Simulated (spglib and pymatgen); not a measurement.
```yaml
crystal:
  lattice:
    - [9.74294, 0.00000, 0.00000]
    - [-4.87147, 8.43763, 0.00000]
    - [0.00000, 0.00000, 6.33857]
  atoms:
    - { symbol: La, position: [0.38095, 0.00000, 0.75000] }
    - { symbol: La, position: [0.61905, 0.00000, 0.25000] }
    - { symbol: La, position: [0.38095, 0.38095, 0.25000] }
    - { symbol: La, position: [0.61905, 0.61905, 0.75000] }
    - { symbol: La, position: [0.00000, 0.38095, 0.75000] }
    - { symbol: La, position: [0.00000, 0.61905, 0.25000] }
    - { symbol: Zr, position: [0.00000, 0.00000, 0.00000] }
    - { symbol: Zr, position: [0.00000, 0.00000, 0.50000] }
    - { symbol: Sb, position: [0.66667, 0.33333, 0.50000] }
    - { symbol: Sb, position: [0.33333, 0.66667, 0.50000] }
    - { symbol: Sb, position: [0.33333, 0.66667, 0.00000] }
    - { symbol: Sb, position: [0.66667, 0.33333, 0.00000] }
    - { symbol: Sb, position: [0.74227, 0.00000, 0.75000] }
    - { symbol: Sb, position: [0.25773, 0.00000, 0.25000] }
    - { symbol: Sb, position: [0.74227, 0.74227, 0.25000] }
    - { symbol: Sb, position: [0.25773, 0.25773, 0.75000] }
    - { symbol: Sb, position: [0.00000, 0.74227, 0.75000] }
    - { symbol: Sb, position: [0.00000, 0.25773, 0.25000] }
```

**Question.** Write the same structure as an XYZ file.

**Answer.** 
```xyz
18
Lattice="9.7429 0.0000 0.0000 -4.8715 8.4376 0.0000 0.0000 0.0000 6.3386" Properties=species:S:1:pos:R:3 pbc="T T T"
La     3.7116     0.0000     4.7539
La     6.0314     0.0000     1.5846
La     1.8558     3.2143     1.5846
La     3.0157     5.2233     4.7539
La    -1.8558     3.2143     4.7539
La    -3.0157     5.2233     1.5846
Zr     0.0000     0.0000     0.0000
Zr     0.0000     0.0000     3.1693
Sb     4.8715     2.8125     3.1693
Sb     0.0000     5.6251     3.1693
Sb     0.0000     5.6251     0.0000
Sb     4.8715     2.8125     0.0000
Sb     7.2319     0.0000     4.7539
Sb     2.5110     0.0000     1.5846
Sb     3.6159     6.2630     1.5846
Sb     1.2555     2.1746     4.7539
Sb    -3.6159     6.2630     4.7539
Sb    -1.2555     2.1746     1.5846
```

Coordinates from mp-9435 of the Materials Project (computed, not measured). Analysis: spglib and pymatgen, 0.01 Å.
